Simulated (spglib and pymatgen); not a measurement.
PmPr3: one structure

Space group I4/mmm (No. 139); a = b = 5.2535 Å, c = 10.4431 Å, α = β = γ = 90.00°

```csv
atom,site,symmetry,x,y,z
Pr,4d,-4m2,0.0000,0.5000,0.2500
Pr,2b,4/mmm,0.0000,0.0000,0.5000
Pm,2a,4/mmm,0.0000,0.0000,0.0000
```

Q: Which lines does a powder of this crystal give with Ag Kα radiation (λ = 0.560885 Å)?

A: Simulated powder pattern, Ag Kα, λ = 0.560885 Å (kinematic, ideal powder, no thermal factors, no anomalous dispersion; the 30 strongest lines at most, above 1 %, up to 2θ = 30°):

```csv
2θ (°),d (Å),I/Imax (%),hkl
10.63,3.027,100,(112)
12.26,2.627,35,(200)
12.33,2.611,17,(004)
17.37,1.857,14,(220)
17.42,1.852,27,(204)
20.41,1.583,35,(312)
20.50,1.576,17,(116)
21.36,1.513,15,(224)
24.66,1.313,4.9,(400)
24.81,1.305,2.4,(008)
26.92,1.205,7.4,(332)
26.99,1.202,15,(316)
27.62,1.175,6.8,(420)
27.66,1.173,6.8,(404)
27.76,1.169,6.7,(208)
```

Structure: Materials Project mp-1186635, relaxed with DFT. By spglib and pymatgen, symprec 0.01 Å.
